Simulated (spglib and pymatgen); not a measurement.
## Cs₂LiTbCl₆: one structure

```
CELL_PARAMETERS angstrom
      0.00000     5.32315     5.32315
      5.32315     0.00000     5.32315
      5.32315     5.32315     0.00000
ATOMIC_POSITIONS crystal
  Cs 0.75000 0.75000 0.75000
  Cs 0.25000 0.25000 0.25000
  Li 0.50000 0.50000 0.50000
  Tb 0.00000 0.00000 0.00000
  Cl 0.75006 0.24994 0.24994
  Cl 0.24994 0.75006 0.75006
  Cl 0.24994 0.75006 0.24994
  Cl 0.75006 0.24994 0.75006
  Cl 0.24994 0.24994 0.75006
  Cl 0.75006 0.75006 0.24994
```

### Question
Convert this structure to an XYZ file.

### Answer

```xyz
10
Lattice="0.0000 5.3232 5.3232 5.3232 0.0000 5.3232 5.3232 5.3232 0.0000" Properties=species:S:1:pos:R:3 pbc="T T T"
Cs     7.9847     7.9847     7.9847
Cs     2.6616     2.6616     2.6616
Li     5.3232     5.3232     5.3232
Tb     0.0000     0.0000     0.0000
Cl     2.6609     5.3232     5.3232
Cl     7.9854     5.3232     5.3232
Cl     5.3232     2.6609     5.3232
Cl     5.3232     7.9854     5.3232
Cl     5.3232     5.3232     2.6609
Cl     5.3232     5.3232     7.9854
```

Structure: Materials Project mp-1112669, relaxed with DFT. Worked out with spglib and pymatgen to 0.01 Å.
